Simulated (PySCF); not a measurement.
Gas-phase reaction: SiCl + 2 Cl → SiCl₃

Method: PySCF energies plus ideal-gas RRHO corrections (1 bar). The comparison is the NASA 1993 polynomial table, which mixes measured and estimated data. After a fit of one offset per element over all species, the range-separated, M06-2X, PBE0/def2-QZVP and CCSD(T)/def2-TZVPP enthalpies, where run, lie to one side of the table for SiCl (-55 kJ/mol), SiCl₃ (+68 kJ/mol): a fault of the table's entry, another state or a shared error of the levels is possible; this was not checked at source. † marks an energy on the PBE0/def2-TZVP geometry and frequencies; other levels use their own. MP2 freezes the core. Open shells (unrestricted): SiCl (multiplicity 2), Cl (multiplicity 2), SiCl₃ (multiplicity 2). Spin-orbit splitting is ignored; it lowers the true energy and changes the entropy of SiCl, Cl. For this reaction the table lies outside the span of B3LYP, CCSD(T), M06-2X, MP2, PBE0, r2SCAN, ωB97M-V, ωB97X-V in their largest bases here; which side is off was not settled. MP2 isn't extrapolated to the basis-set limit. The table's entry may be an old estimate for SiCl, SiCl₃ (not checked at source).

PBE0/def2-TZVP gives ΔH°(298 K) = -722.9 kJ.

Q: What does MP2/def2-TZVPP† give, and where does the table lie?

A: MP2/def2-TZVPP†: -743.4 kJ. Table: -831.3 kJ.
